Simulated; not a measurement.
Molecule: BiCl$_{2}$, net charge -1, singlet state. 
Structure (B3LYP-D3(BJ)/def2-TZVP minimum search):
```
Bi
Cl 1 2.5854
Cl 1 2.5854 2 101.22
```
Charge -1, spin multiplicity 1.

Basis-set convergence of Hartree-Fock and MP2 correlation energies (hartree) with the program. Valence correlation only, unless marked. Spin-orbit coupling is left out. The frozen core is the preceding noble-gas configuration, with the filled d and f shells of earlier blocks. In def2 rows, elements after Kr have scalar-relativistic effective core potentials.

The Hartree-Fock reference is unstable (checked in the largest basis), which strains HF and MP2. 

```json
[
 {"basis": "def2-SVPD", "functions": "86", "E(HF)": "-1132.40958", "E(corr, MP2)": "-0.37412"},
 {"basis": "def2-TZVPPD", "functions": "158", "E(HF)": "(withheld)", "E(corr, MP2)": "(withheld)"}
]
```

Task: Some entries are withheld; supply them.

Result: 
- def2-TZVPPD, E(HF): -1132.71455
- def2-TZVPPD, E(corr, MP2): -0.48730
